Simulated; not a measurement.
# 2H-VOS monolayer in a perpendicular field, part 2 of 2

What dipole does a perpendicular field induce in the 2H-VOS monolayer? A positive field points along +c.

Plane-wave DFT, PBE-D3(BJ), built-in PAW (set soft_1); PAW set soft_1.

So far. Step 2 (Relaxing the slab): The lattice constant a goes from 2.993 to 2.931 Å.

## (3) Single point, field 0

A sawtooth potential applies the field, turning back in the middle of the vacuum. With the dipole correction the typed value is the field outside the slab. The induced dipole is small, so the SCF threshold is tight.

The cell differs from the one that the last finished run ended in (c 36.649 → 20.602 Å).

Input file input.yaml:

```yaml
crystal:
  lattice:
    - [2.9313236045, 0.0, 0.0]
    - [-1.4656618022, 2.5386007082, 0.0]
    - [0.0, 0.0, 20.6022154896]
  atoms:
    - { symbol: S, position: [0.3333333333, 0.6666666667, 0.4368462219], spin: -0.03 }
    - { symbol: V, position: [0.0, 0.0, 0.5157228421], spin: 0.46 }
    - { symbol: O, position: [0.3333333333, 0.6666666667, 0.5631537781], spin: 0.06 }
magnetization:
  spin_polarized: true
kpoints:
  mp_grid: { grid: [18, 18, 1] }
  band_path:
    path: [[0, 0, 0], [0.5, 0, 0], [0.33333333, 0.33333333, 0], [0, 0, 0]]
    npoints: 16
hamiltonian:
  xc: pbe
  dispersion: d3bj
  pseudopotentials: { kind: paw, paw: { folder: soft_1 } }
scf:
  occupations: { method: fermi_dirac, width: 0.02585 }
  convergence: { dr2_threshold: 1.0e-10 }
efield:
  axis: 3
  dipole_correction: true
  ramp_position: 0.97
  ramp_width: 0.06
  amplitude: 0
output:
  dos: { projected: true, e_range: [-6, 5] }
  write_potential: true
  write_density: true
  volumetric_format: npy
  elf: true
```

The run is started by

```bash
$ dft run input.yaml --threads 2 --pin off --max-ram 3072MiB --backend cpu --events-out ev --progress --plain --runs-dir out
```

Numbers of over 12 decimals in the logs are rounded to 6 here.

The log of the run:

```text
[...]
Crystal: 3 atoms, lattice volume = 153.311 Å³
Basis set: ecut = 420 eV, 2961 PW (Γ)
Bands: 17, of which v1, the nominal top of the filled ones, is band 13 counted from 1 (12 counted from 0)
Symmetry: 6 space group operations
k-points: 37 of 324 (time reversal used)
[...]
Starting moments: Σ|m| = 0.55 μB on 3 of 3 sites
[...]
SCF iter   1: F=—  HF=-4381.330845 eV  |F-HF|=—  |Δ(HF+E_count)|=         —  Δρ=2.35e-2 (↑2.35e-2 ↓2.24e-2)  dr2=3.74e0  dr2_m=9.41e-3  M=0.481 μB ∫|m|=0.489 μB  β_m=1.00  ethr=3.10e-3  p=-0.000 e·Å  D=-1.11e-6 V/Å  ΔV_dip=0.00 eV  dr2_dipole=4.31e-2  V_vac-E_F(+/−)=6.24/6.24 eV  ⟨swp⟩=11.6  Hψ=9930  notcnv=0
[...]
efield: sawtooth ramp at fractional position 0.9700 (set: `efield.ramp_position`, or a place that a band, a saddle search or an elastic batch's reference lends), width 0.0600; the density the first Hamiltonian is built on has a dipole p = -0.000 e·Å; the dipole correction subtracts the counter field D = -1.11e-6 V/Å, which shifts the + side's vacuum level by +0.00 eV against the − side's; the planar-averaged density in the ramp window peaks in size at 1.1e-5 e/Å³
[...]
SCF iter   2: F=—  HF=-4382.806829 eV  |F-HF|=—  |Δ(HF+E_count)|=    1.48e0  Δρ=1.27e-2 (↑1.15e-2 ↓1.27e-2)  dr2=1.00e0  dr2_m=3.53e-3  M=0.556 μB ∫|m|=0.567 μB  β_m=0.43  ethr=3.10e-3  p=-0.016 e·Å  D=-1.91e-2 V/Å  ΔV_dip=0.39 eV  dr2_dipole=1.03e-2  V_vac-E_F(+/−)=5.73/5.33 eV  ⟨swp⟩=2.7  Hψ=2884  notcnv=0  defer=12
density mixer auto → msr1: a metal under ldos (density of states about μ 1.06 of a free-electron gas's, 12 screened modes)
SCF iter   3: F=—  HF=-4384.345768 eV  |F-HF|=—  |Δ(HF+E_count)|=    1.54e0  Δρ=6.11e-3 (↑5.02e-3 ↓6.11e-3)  dr2=9.71e-2  dr2_m=1.59e-2  M=0.650 μB ∫|m|=0.682 μB  β_m=0.61  ethr=3.10e-3  p=-0.012 e·Å  D=-1.46e-2 V/Å  ΔV_dip=0.30 eV  dr2_dipole=3.96e-3  V_vac-E_F(+/−)=5.49/5.19 eV  ⟨swp⟩=2.3  Hψ=2278  notcnv=0  defer=12
[...]
SCF iter  14: F=-4384.474263 eV  HF=-4384.474263 eV  |F-HF|=1.09e-11  |Δ(HF+E_count)|=  1.73e-10  Δρ=1.98e-8 (↑1.40e-8 ↓1.98e-8)  dr2=1.59e-12  dr2_m=6.05e-14  M=0.671 μB ∫|m|=0.759 μB  ethr=1.00e-12  p=-0.036 e·Å  D=-4.24e-2 V/Å  ΔV_dip=0.87 eV  dr2_dipole=7.10e-15  V_vac-E_F(+/−)=6.33/5.46 eV  ⟨swp⟩=2.4  Hψ=3674  notcnv=0
SCF 1 converged in 14 iterations: F = -4384.474263 eV  dr2 = 1.59e-12
[...]
NSCF: frozen V_eff on 49 k-points
efield: sawtooth ramp at fractional position 0.9700 (kept from the solve that this one continues, or follows in the run), width 0.0600; the density the first Hamiltonian is built on has a dipole p = -0.036 e·Å; the dipole correction subtracts the counter field D = -4.24e-2 V/Å, which shifts the + side's vacuum level by +0.87 eV against the − side's; the planar-averaged density in the ramp window peaks in size at 9.9e-6 e/Å³
SCF converged after 14 iterations
Magnetization: 0.6712 μB (12.8356 up, 12.1644 down)
Absolute magnetization: 0.7586 μB (∫|ρ↑−ρ↓|, with the PAW one-centre terms)
[...]
Per-site moments (μB) at R_I (Å): [(-0.032075, 0.967834), (0.443276, 0.806129), (0.053840, 0.806129)]
Free energy (F): -4384.474263 eV
[...]
Internal energy: -4384.466320 eV  (E = F + TS)
E sigma→0 (E₀):  -4384.470292 eV
Entropy (-TS):   -0.007942 eV (-2.647 meV/atom)
Fermi energy:    -1.743508 eV
Dipole field:    D = -0.042386 V/Å  (p = -0.035911 e·Å, saw-weighted, corrected)
Work function:   Φ+ = 6.3291 eV   Φ− = 5.4559 eV
Levels:          The Fermi level and band energies are counted from a zero that moves with the ramp; work functions are not
[...]
--- Band table (eV; the first three rows and the last of 74) ---
  k-point 0 ↑: bands = [... 9 lower, -4.6733, -2.8577, -2.8577, -0.9855, 0.5399, 0.5399, 1.1243, 1.1243]
  k-point 1 ↑: bands = [... 9 lower, -4.6334, -2.9574, -2.9000, -1.0368, 0.4995, 0.5610, 0.9611, 1.0956]
  k-point 2 ↑: bands = [... 9 lower, -4.5435, -3.2574, -3.0081, -1.2063, 0.3343, 0.5632, 0.6975, 1.0684]
  k-point 36 ↓: bands = [... 9 lower, -6.1457, -5.6650, -3.6874, -1.7098, -0.3486, 0.8133, 1.2416, 1.5804]
```

Wall time 25 s (2 threads of Intel Xeon Platinum 8375C at 2.90GHz (Ice Lake), shared host); peak memory 0.56 GiB.

The column dr2 measures how far the density is from self-consistency, as an energy; F and HF (Harris–Foulkes) agree once it is small.

This step gave:

```yaml
energy_at_zero_smearing: -4384.4703 eV
total_moment: 0.6712 μB
site_moments: -0.03208, 0.4433, 0.05384 μB
work_function_upper_face: 6.329 eV
work_function_lower_face: 5.456 eV
dipole_along_the_normal: -0.03591 e·Å
step_between_the_vacuum_levels: 0.8732 eV
```

Running mean over a fixed 2.7 Å (it still follows the layers) of the planar mean; the ramp of the sawtooth is left out. Electron's electrostatic potential energy less the Fermi level against z:

```csv
z (Å),electron's electrostatic potential energy less the Fermi level (eV)
3.0,5.46
3.5,5.46
4.0,5.46
4.5,5.46
5.0,5.45
5.5,5.45
6.0,5.42
6.5,5.26
7.0,4.52
7.5,2.13
8.0,-0.825
8.5,-3.09
9.0,-5.85
9.5,-9.10
10.0,-10.9
10.5,-10.3
11.0,-8.56
11.5,-6.21
12.0,-2.63
12.5,1.09
13.0,4.18
13.5,5.91
14.0,6.27
14.5,6.32
15.0,6.33
15.5,6.33
16.0,6.33
16.5,6.33
17.0,6.33
17.5,6.33
```

The density of states has structure finer than the step of the table below, so its rows give means over 0.2 eV, whole bins alone (the curve runs from -6 to 1.99 eV). Peaks (eV: height): total -4.57: 8.62, -4.40: 6.93, -2.03: 8.92, -1.92: 7.17, -0.54: 6.53, 0.04: 9.17, 1.83: 8.54; up -4.70: 5.80, -4.57: 3.89, -2.14: 3.66, -2.03: 6.17, -0.54: 6.53, 1.36: 4.22, 1.53: 5.35; down -5.64: 3.67, -5.12: 3.45, -4.57: 4.72, -4.40: 5.36, -1.92: 6.32, 0.04: 8.91, 1.83: 7.39.

The density of states by energy, zero at the Fermi level; means over each step; values in states/eV a cell:

```csv
energy (eV),total,up,down
-5.8,3.59,1.69,1.90
-5.6,3.48,1.24,2.24
-5.4,1.89,1.13,0.759
-5.2,3.03,1.82,1.21
-5.0,1.65,0.262,1.39
-4.8,2.18,1.88,0.302
-4.6,5.92,3.08,2.84
-4.4,4.43,1.54,2.89
-4.2,2.81,1.16,1.65
-4.0,1.59,0.814,0.771
-3.8,0.974,0.450,0.524
-3.6,0.773,0.373,0.400
-3.4,0.669,0.339,0.330
-3.2,0.687,0.354,0.333
-3.0,0.791,0.438,0.353
-2.8,1.67,1.02,0.650
-2.6,1.11,0.331,0.776
-2.4,1.28,0.812,0.468
-2.2,3.83,2.14,1.68
-2.0,4.95,2.20,2.75
-1.8,1.80,0.869,0.932
-1.6,2.19,1.29,0.897
-1.4,1.53,0.589,0.943
-1.2,0.883,0.367,0.516
-1.0,0.398,0.00177,0.396
-0.8,0.135,0,0.135
-0.6,2.26,2.26,0
-0.4,1.25,1.25,0
-0.2,0.355,0.355,0
0.0,3.66,0.262,3.40
0.2,1.08,0.214,0.861
0.4,0.525,0.198,0.327
0.6,0.443,0.193,0.250
0.8,0.639,0.430,0.208
1.0,0.885,0.697,0.188
1.2,1.38,1.20,0.183
1.4,2.65,2.40,0.252
1.6,3.17,2.46,0.714
1.8,4.43,1.21,3.22
```

Projected DOS per atom over height of the atomic layer and energy from the Fermi level. Layers: S V O from below.

Values in states/eV, 22 rows by 3 columns, each cell a mean:
```
0.64 2.34 0.18
0.50 2.11 0.14
0.09 0.92 0.09
0.03 0.44 0.09
0.02 0.41 0.13
0.11 1.70 0.33
0.09 0.99 0.26
0.09 0.67 0.12
0.23 0.37 0.01
0.87 0.79 0.07
1.52 0.76 0.47
2.07 0.73 0.75
0.66 0.24 0.24
0.69 0.24 0.23
0.42 0.13 0.11
0.46 0.12 0.21
0.53 0.16 0.92
0.52 0.84 2.80
0.66 0.87 2.19
0.61 0.54 1.14
0.69 0.58 1.17
0.98 0.97 1.71
```
Columns: height of the atomic layer (Å) from 9 to 11.6 (not evenly spaced); rows upwards: energy from the Fermi level (eV) from -5.96 to 1.96.

Projected DOS per atom, spin up over height of the atomic layer and energy from the Fermi level. Layers: S V O from below.

Values in states/eV, 22 rows by 3 columns, each cell a mean:
```
0.28 0.78 0.10
0.46 1.76 0.13
0.09 0.79 0.04
0.02 0.28 0.04
0.01 0.13 0.06
0.01 0.18 0.07
0.09 0.99 0.26
0.06 0.62 0.12
0.05 0.11 0.01
0.36 0.44 0.03
0.63 0.40 0.14
1.21 0.47 0.43
0.30 0.12 0.10
0.39 0.15 0.14
0.21 0.08 0.06
0.23 0.06 0.09
0.26 0.07 0.32
0.20 0.27 1.05
0.41 0.62 1.52
0.24 0.24 0.47
0.35 0.27 0.49
0.46 0.53 0.94
```
Columns: height of the atomic layer (Å) from 9 to 11.6 (not evenly spaced); rows upwards: energy from the Fermi level (eV) from -5.96 to 1.96.

Projected DOS per atom, spin down over height of the atomic layer and energy from the Fermi level. Layers: S V O from below.

Ten even steps from '0' (0.00 states/eV) to '9' (1.75 states/eV), each cell a mean:
```
280
020
000
000
010
081
000
000
110
210
521
411
200
100
100
100
103
139
113
213
113
224
```
Columns: height of the atomic layer (Å) from 9 to 11.6 (not evenly spaced); rows upwards: energy from the Fermi level (eV) from -5.96 to 1.96.

Deep bands are left out, so band numbers here count from the lowest band kept and differ from the log's. The electronic bands at the labelled points (eV, zero at the Fermi level; # counts the bands kept):

```csv
point,up #5,up #6,up #7,up #8,down #5,down #6,down #7,down #8
Γ,-1.11,-1.11,0.76,2.28,-0.80,-0.80,1.32,2.56
halfway,-2.28,-1.54,-0.26,1.49,-2.21,-1.31,0.29,1.86
M,-2.13,-1.49,-0.52,1.22,-2.03,-1.41,0.03,1.84
halfway,-3.00,-2.07,-0.46,0.94,-2.92,-1.96,0.12,1.59
K,-3.99,-2.05,-0.59,0.72,-3.92,-1.94,0.03,1.39
halfway,-2.47,-1.91,-0.37,1.36,-2.35,-1.77,0.19,1.77
Γ,-1.11,-1.11,0.76,2.28,-0.80,-0.80,1.32,2.56
```

Site moment by atom:

```csv
atom,site moment (μB)
S1,-0.032
V2,0.443
O3,0.054
```

Spin density in the ca plane at fractional y = 0.667, with atoms of S and O within 0.2 Å of it.

Ten even steps from '0' (-1.05 × 1e-2 e/Å³) to '9' (8.08 × 1e-2 e/Å³), each cell a mean:
```
11111111111111111110011498311111111111111111
11111111111111111111011498311111111111111111
11111111111111111100001354211111111111111111
11111111111111111000001121233111111111111111
11111111111111111000000012688311111111111111
11111111111111111000000012699311111111111111
11111111111111111000000121233211111111111111
11111111111111111100001353211111111111111111
```
Columns run along c (16.0 Å, from fractional 0.09 to 0.86 of the cell), rows up along a (2.9 Å). Atoms in or near the plane, at fractional coordinates: S at (0.44, 0.33), O at (0.56, 0.33).

Valence density in the ca plane at fractional y = 0.667, with atoms of S and O within 0.2 Å of it. It is the smooth field of the valence electrons, not physical close to the nuclei.

Ten steps, logarithmic in the rise over the least value, from '0' (0.0 e/Å³) to '9' (6.2 e/Å³), each cell a mean:
```
00000000000001123333454321000000000000000000
00000000000001123333454321000000000000000000
00000000000001345544444443100000000000000000
00000000000012456654346775210000000000000000
00000000000013565565357997310000000000000000
00000000000013564565358997410000000000000000
00000000000012466654346875310000000000000000
00000000000001345544444543100000000000000000
```
Columns run along c (16.0 Å, from fractional 0.15 to 0.93 of the cell), rows up along a (2.9 Å). Atoms in or near the plane, at fractional coordinates: S at (0.44, 0.33), O at (0.56, 0.33).

Electrostatic potential energy in the ca plane at fractional y = 0.667, with atoms of S and O within 0.2 Å of it. With pseudopotentials it is smooth inside the atoms' cores, unlike the true potential.

Ten even steps from '0' (-39 eV) to '9' (4 eV), each cell a mean:
```
99999999999999998887446899999999999999999999
99999999999999998887446899999999999999999999
99999999999999876677667889999999999999999999
99999999999999730147876338999999999999999999
99999999999998500017872004999999999999999999
99999999999998500017872004999999999999999999
99999999999999720047875227999999999999999999
99999999999999875677767889999999999999999999
```
Columns run along c (16.0 Å, from fractional 0.15 to 0.93 of the cell; values clipped at the 3rd and 97th percentile), rows up along a (2.9 Å). Atoms in or near the plane, at fractional coordinates: S at (0.44, 0.33), O at (0.56, 0.33).

The work function of the upper face is 6.33 eV.

## (4) Atoms held, field 0.1 V/Å

Edit input.yaml of step 3 so:

```diff
@@ -26,7 +26,6 @@
   dipole_correction: true
-  ramp_position: 0.97
-  ramp_width: 0.06
-  amplitude: 0
+  ramp_position: 0.9272
+  ramp_width: 0.1456
+  amplitude: 0.1
 output:
-  dos: { projected: true, e_range: [-6, 5] }
   write_potential: true
@@ -34,2 +33 @@
   volumetric_format: npy
-  elf: true
```

The log of the run:

```text
[...]
Crystal: 3 atoms, lattice volume = 153.311 Å³
Basis set: ecut = 420 eV, 2961 PW (Γ)
Bands: 17, of which v1, the nominal top of the filled ones, is band 13 counted from 1 (12 counted from 0)
Symmetry: 6 space group operations
k-points: 37 of 324 (time reversal used)
[...]
Starting moments: Σ|m| = 0.55 μB on 3 of 3 sites
[...]
k-point 0 ↑: bands = [... 9 lower, -4.7017, -2.8778, -2.8778, -0.9996, 0.5225, 0.5225, 1.1003, 1.1003]
  k-point 1 ↑: bands = [... 9 lower, -4.6617, -2.9779, -2.9203, -1.0512, 0.4820, 0.5436, 0.9375, 1.0716]
  k-point 2 ↑: bands = [... 9 lower, -4.5708, -3.2793, -3.0287, -1.2215, 0.3133, 0.5452, 0.6785, 1.0451]
  k-point 36 ↓: bands = [... 9 lower, -6.1613, -5.6806, -3.7093, -1.7308, -0.3688, 0.7894, 1.2216, 1.5569]
[key lines of the parts left out:]
SCF converged after 13 iterations
Magnetization: 0.6702 μB (12.8351 up, 12.1649 down)
Free energy (F): -4384.471536 eV
Fermi energy:    -1.761852 eV
Dipole field:    D = -0.021968 V/Å  (p = -0.018613 e·Å, saw-weighted, corrected)
```

The job ended after 24 s (2 threads; peak memory 0.57 GiB; 46 s of CPU time).

The dipole is -0.0186 e·Å, 0.0173 e·Å from its value without field.

## (5) Atoms held, field -0.1 V/Å

Edit input.yaml of step 4 so:

```diff
@@ -28,3 +28,3 @@
   ramp_width: 0.1456
-  amplitude: 0.1
+  amplitude: -0.1
 output:
```

The log of the run:

```text
[...]
Crystal: 3 atoms, lattice volume = 153.311 Å³
Basis set: ecut = 420 eV, 2961 PW (Γ)
Bands: 17, of which v1, the nominal top of the filled ones, is band 13 counted from 1 (12 counted from 0)
Symmetry: 6 space group operations
k-points: 37 of 324 (time reversal used)
[...]
Starting moments: Σ|m| = 0.55 μB on 3 of 3 sites
[...]
k-point 0 ↑: bands = [... 9 lower, -4.6454, -2.8381, -2.8381, -0.9721, 0.5568, 0.5568, 1.1478, 1.1478]
  k-point 1 ↑: bands = [... 9 lower, -4.6058, -2.9374, -2.8803, -1.0231, 0.5164, 0.5778, 0.9840, 1.1191]
  k-point 2 ↑: bands = [... 9 lower, -4.5167, -3.2361, -2.9880, -1.1919, 0.3546, 0.5807, 0.7158, 1.0911]
  k-point 36 ↓: bands = [... 9 lower, -6.1308, -5.6498, -3.6660, -1.6893, -0.3290, 0.8367, 1.2611, 1.6034]
[key lines of the parts left out:]
SCF converged after 14 iterations
Magnetization: 0.6722 μB (12.8361 up, 12.1639 down)
Free energy (F): -4384.478718 eV
Fermi energy:    -1.725717 eV
Dipole field:    D = -0.062781 V/Å  (p = -0.053191 e·Å, saw-weighted, corrected)
```

The job ended after 23 s (2 threads; peak memory 0.56 GiB).

The dipole is -0.0532 e·Å, -0.0173 e·Å from its value without field.

## (6) Response, atoms held

This step: plane-wave DFT, PBE-D3(BJ), built-in PAW (set soft_1); response to a field along the normal, atoms held; PAW set soft_1.

The dipoles give the slope, and the difference of two potentials shows where the field is screened.

This step gave:

```yaml
equivalent_conductor_thickness_p_eps_0ae: 4.204 Å
distance_between_the_outer_atoms: 2.602 Å
```

Dipole of the cell against applied field:

```csv
applied field (V/Å),dipole of the cell (e·Å)
-0.1000,-0.0532
0.0000,-0.0359
0.1000,-0.0186
```

The total moment by applied field:

```csv
applied field (V/Å),total moment (μB)
-0.1000,0.672
0.0000,0.671
0.1000,0.670
```

Local field over the applied field, running mean. From the potentials at -0.1 and 0.1 V/Å; running mean over 2.5 Å. The local field over applied field by z:

z (Å), local field over applied field and a bar:
```
      4.5      0.999 ##############################
      5.0      0.997 ##############################
      5.5      0.991 ##############################
      6.0      0.971 #############################
      6.5      0.920 ###########################
      7.0      0.813 ########################
      7.5      0.655 ###################
      8.0      0.476 ##############
      8.5      0.292 ########
      9.0      0.151 ###
      9.5      0.077 #
     10.0      0.047 
     10.5      0.067 #
     11.0      0.146 ###
     11.5      0.276 #######
     12.0      0.437 ############
     12.5      0.622 ##################
     13.0      0.786 #######################
     13.5      0.909 ###########################
     14.0      0.971 #############################
     14.5      0.992 ##############################
     15.0      0.998 ##############################
     15.5      0.999 ##############################
     16.0      1.000 ##############################
     16.5      1.000 ##############################
```

The induced electron density oscillates, so the rows of the table below give means over windows of 0.5 Å about each position, cut where the curve ends. Its maxima inside the range that stand out by 2 % of the span (Å: e/Å³ per V/Å): 8.01: 0.00376, 9.16: 0.00153, 10.59: 0.00142, 11.59: -0.00154. Its minima: 8.73: 9.6e-4, 10.02: -0.00158, 11.30: -0.00206, 12.16: -0.00401.

Electrons, planar mean, per unit field. Table of induced electron density by z; means over each step:

z (Å), induced electron density (e/Å³ per V/Å) and a bar from the least value:
```
      4.5    0.00000 ##############
      5.0    0.00001 ##############
      5.5    0.00004 ##############
      6.0    0.00013 ###############
      6.5    0.00040 ################
      7.0    0.00110 ###################
      7.5    0.00249 #########################
      8.0    0.00355 ##############################
      8.5    0.00192 #######################
      9.0    0.00127 ####################
      9.5    0.00030 ################
     10.0   -0.00129 ########
     10.5    0.00063 #################
     11.0   -0.00047 ############
     11.5   -0.00181 ######
     12.0   -0.00318 
     12.5   -0.00316 
     13.0   -0.00134 ########
     13.5   -0.00044 ############
     14.0   -0.00012 ##############
     14.5   -0.00003 ##############
     15.0   -0.00001 ##############
     15.5    0.00000 ##############
     16.0    0.00000 ##############
     16.5    0.00000 ##############
```

By hand: between -0.1 and 0.1 V/Å the dipole changes by 0.03458 e·Å, a slope of 0.1729 e·Å²/V. A perfect conductor of thickness t has p = ε₀AEt, so t = 180.95 × 0.1729 / 7.441 = 4.20 Å (e/ε₀ = 180.95 V·Å, A in Å²).

The induced dipole is that of a conductor 4.20 Å thick.

## (7) Results

```
gap without field                          : none
work function, upper face                  : 6.33 eV
step between the vacuum levels             : 0.873 eV
equivalent conductor thickness, atoms held : 4.20 Å
```

The induced dipole equals that of a perfect conductor 4.20 Å thick, while the outer atoms lie 2.60 Å apart. The two faces differ: the vacuum level above lies 0.87 eV higher than the one below. There is no gap over 0.03 eV, with or without the field. For an open d or f shell that can be the fault of a semilocal functional without a Hubbard term. The magnetic order is the one reached from the typed start; other orders were not compared.

[Logs are printed without paths, hosts, clocks, repeated set-up lines and the standing remarks that a program may print on its own settings, such as how far it seeks lower states.]

[Hosts, paths, dates, database ids (printed as entryN), source tags and the programs' standing remarks are cut or masked in the printed files.]

[Maps of the electrostatic potential energy from the program leave out the sawtooth potential of an applied field or a dipole correction, so their vacuum need not be flat; planar profiles and work functions include it.]

[The density of states shown here was stored with 400 of the rows of the run's finer table, so its peaks can read low, often by over a quarter, or be missed, and its means over a window can be off by a tenth or more.]
